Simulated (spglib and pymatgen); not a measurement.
Space group Pnma (No. 62); a = 8.1876 Å, b = 5.0395 Å, c = 10.3256 Å, α = β = γ = 90.00°

```csv
atom,site,symmetry,x,y,z
Ce,4c,.m.,0.2594,0.2500,0.4354
Cu,8d,1,0.0673,0.0001,0.6868
Cu,4c,.m.,0.0546,0.2500,0.8919
Cu,4c,.m.,0.1834,0.7500,0.2542
Cu,4c,.m.,0.0888,0.7500,0.4845
Au,4c,.m.,0.1408,0.2500,0.1371
```

### Question
List the strongest reflections for Co Kα radiation (λ = 1.79026 Å).

### Answer
Simulated powder pattern, Co Kα, λ = 1.79026 Å (kinematic, ideal powder, no thermal factors, no anomalous dispersion; the 30 strongest lines at most, above 1 %, up to 2θ = 90°):

| 2θ (°) | d (Å) | I/Imax (%) | hkl |
|---|---|---|---|
| 22.80 | 4.529 | 21 | (011) |
| 31.47 | 3.300 | 18 | (112) |
| 32.72 | 3.177 | 15 | (210) |
| 34.28 | 3.037 | 13 | (211) |
| 36.71 | 2.842 | 48 | (013) |
| 38.95 | 2.685 | 42 | (113) |
| 41.62 | 2.520 | 57 | (020) |
| 42.64 | 2.462 | 43 | (104) |
| 43.55 | 2.413 | 28 | (302) |
| 44.87 | 2.345 | 19 | (121) |
| 45.03 | 2.338 | 100 | (311) |
| 45.09 | 2.335 | 70 | (213) |
| 46.57 | 2.264 | 15 | (022) |
| 48.58 | 2.176 | 48 | (312) |
| 49.31 | 2.146 | 23 | (220) |
| 49.49 | 2.138 | 12 | (303) |
| 50.44 | 2.101 | 58 | (221) |
| 52.95 | 2.008 | 27 | (401) |
| 53.07 | 2.004 | 78 | (214) |
| 53.11 | 2.002 | 29 | (105) |
| 53.96 | 1.973 | 62 | (123) |
| 69.99 | 1.561 | 12 | (502) |
| 78.35 | 1.417 | 20 | (331) |
| 78.39 | 1.416 | 14 | (233) |
| 79.48 | 1.400 | 17 | (126) |
| 79.71 | 1.397 | 23 | (415) |
| 79.83 | 1.395 | 20 | (117) |
| 80.98 | 1.379 | 12 | (332) |
| 84.49 | 1.331 | 21 | (234) |
| 84.85 | 1.327 | 36 | (522) |

Structure: Materials Project mp-12562, relaxed with DFT. By spglib and pymatgen, symprec 0.01 Å.
